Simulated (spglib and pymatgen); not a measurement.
A powder of Na6Cd16Au7 is cubic.

Simulated powder pattern, Mo Kα, λ = 0.71073 Å (kinematic, ideal powder, no thermal factors, no anomalous dispersion; the 18 strongest lines at most, above 1 %, up to 2θ = 45°):

```tsv
2θ (°)	I/Imax (%)
5.17	22
5.97	20
10.35	41
15.55	16
16.93	100
17.72	25
18.95	8.2
19.88	40
24.04	11
26.23	7.5
27.44	12
29.55	27
30.02	12
31.39	15
34.25	9.9
34.66	8.0
35.87	18
38.45	7.6
```

### Question
What lattice and cell parameters give these lines?

### Answer
Centring F, a = b = c = 13.6527 Å, α = β = γ = 90.00°. Lines: 5.17° (111), 5.97° (200), 10.35° (222), 15.55° (333)+(511), 16.93° (440), 17.72° (531), 18.95° (620), 19.88° (622), 24.04° (800), 26.23° (662), 27.44° (753)+(911), 29.55° (844), 30.02° (933)+(755), 31.39° (666)+(10 2 2), 34.25° (880), 34.66° (971)+(955), 35.87° (10 6 2), 38.45° (12 4 0). The structure behind the pattern has space group Fm-3m (No. 225); the lines alone need not fix it.

Coordinates from mp-982883 of the Materials Project (computed, not measured). Analysis: spglib and pymatgen, 0.01 Å.
